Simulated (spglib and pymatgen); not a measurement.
# Bi2(SO4)3: one structure

This cell was written in a non-standard basis with a shifted origin.

```
Bi2(SO4)3
1.0
    8.65983    -3.39350     0.00000
   17.31967     0.00000     0.00000
   15.66910     0.00000     8.08435
Bi O S
4 24 6
Direct
  0.10317   0.34788   0.37598
  0.10317   0.64318   0.78036
  0.51229   0.93862   0.28036
  0.51229   0.64332   0.87598
  0.91529   0.45902   0.22940
  0.20997   0.01592   0.57447
  0.82015   0.31625   0.74746
  0.60539   0.82329   0.19725
  0.01007   0.46321   0.45909
  0.79531   0.32867   0.24746
  0.41597   0.18784   0.00088
  0.70017   0.56658   0.72940
  0.40549   0.27058   0.08187
  0.12363   0.21198   0.99347
  0.20997   0.86834   0.58187
  0.82015   0.95783   0.40888
  0.41597   0.49042   0.15546
  0.60539   0.66555   0.95909
  0.01007   0.62095   0.69725
  0.19949   0.79608   0.50088
  0.70017   0.82748   0.42694
  0.12363   0.75862   0.16287
  0.79531   0.97025   0.90888
  0.91529   0.71992   0.92694
  0.49183   0.52788   0.49347
  0.49183   0.07452   0.66287
  0.19949   0.09866   0.65546
  0.40549   0.41816   0.07447
  0.12827   0.73000   0.51964
  0.48719   0.55650   0.13670
  0.48719   0.05054   0.01964
  0.15413   0.47005   0.07817
  0.12827   0.23596   0.63670
  0.46133   0.81645   0.57817
```

**Question.** What is the symmetry of this crystal? Give space group, standard cell and sites.

**Answer.** Monoclinic, point group 2/m, Pearson symbol mS68; the primitive cell holds 34 atoms. Sites, in one of the equivalent choices of origin:

Space group C2/c (No. 15); a = 17.3197 Å, b = 6.7870 Å, c = 8.2511 Å, α = γ = 90.00°, β = 101.54°

```csv
atom,site,symmetry,x,y,z
Bi,8f,1,0.1502,0.6023,0.0478
S,8f,1,0.1885,0.0897,0.1915
S,4e,2,0.0000,0.4232,0.2500
O,8f,1,0.1515,0.2438,0.0807
O,8f,1,0.2714,0.0541,0.1727
O,8f,1,0.1979,0.1488,0.3691
O,8f,1,0.1420,0.0920,0.6653
O,8f,1,0.4299,0.0489,0.2537
O,8f,1,0.0208,0.3038,0.4012
```

Structure: Materials Project mp-1195213, relaxed with DFT. Worked out with spglib and pymatgen to 0.01 Å.
